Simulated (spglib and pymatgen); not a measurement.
```cif
data_K12Mn2Te8
_chemical_formula_sum 'K12 Mn2 Te8'
_space_group_name_H-M_alt 'P63mc'
_space_group_IT_number 186
_space_group_name_Hall 'P 6c -2c'
_cell_length_a 10.95920
_cell_length_b 10.95920
_cell_length_c 8.44833
_cell_angle_alpha 90.000
_cell_angle_beta 90.000
_cell_angle_gamma 120.000
loop_
_atom_site_label
_atom_site_type_symbol
_atom_site_symmetry_multiplicity
_atom_site_Wyckoff_symbol
_atom_site_fract_x
_atom_site_fract_y
_atom_site_fract_z
_atom_site_occupancy
K1 K 6 c 0.29538 0.14769 0.04536 1
K2 K 6 c 0.52571 0.05142 0.36480 1
Mn1 Mn 2 b 0.33333 0.66667 0.24981 1
Te1 Te 2 b 0.66667 0.33333 0.07972 1
Te2 Te 6 c 0.19396 0.38793 0.14716 1
```

### Question
List the strongest reflections for Mo Kα radiation (λ = 0.71073 Å).

### Answer
Simulated powder pattern, Mo Kα, λ = 0.71073 Å (kinematic, ideal powder, no thermal factors, no anomalous dispersion; the 30 strongest lines at most, above 1 %, up to 2θ = 45°):

```csv
2θ (°),I/Imax (%),hkl
4.29,49,(1 0 -1 0)
6.46,32,(1 0 -1 1)
8.59,41,(2 0 -2 0)
9.65,41,(0002)
9.85,94,(2 0 -2 1)
12.36,48,(2 1 -3 1)
12.93,95,(2 0 -2 2)
13.78,53,(3 0 -3 1)
14.91,100,(2 2 -4 0)
14.94,28,(2 1 -3 2)
15.13,27,(1 0 -1 3)
16.88,51,(2 0 -2 3)
17.79,32,(2 2 -4 2)
17.90,13,(4 0 -4 1)
18.46,15,(2 1 -3 3)
18.79,12,(3 2 -5 0)
19.41,15,(3 2 -5 1)
19.78,13,(4 0 -4 2)
20.35,21,(4 1 -5 1)
21.30,12,(3 1 -4 3)
22.52,16,(2 1 -3 4)
22.59,14,(4 0 -4 3)
23.69,18,(5 0 -5 2)
23.81,31,(3 2 -5 3)
24.56,12,(5 1 -6 1)
25.80,16,(2 0 -2 5)
27.49,27,(5 2 -7 1)
29.16,13,(5 0 -5 4)
30.79,11,(5 3 -8 1)+(7 0 -7 1)
33.82,15,(7 0 -7 3)+(5 3 -8 3)
```

Coordinates from mp-18246 of the Materials Project (computed, not measured). Analysis: spglib and pymatgen, 0.01 Å.
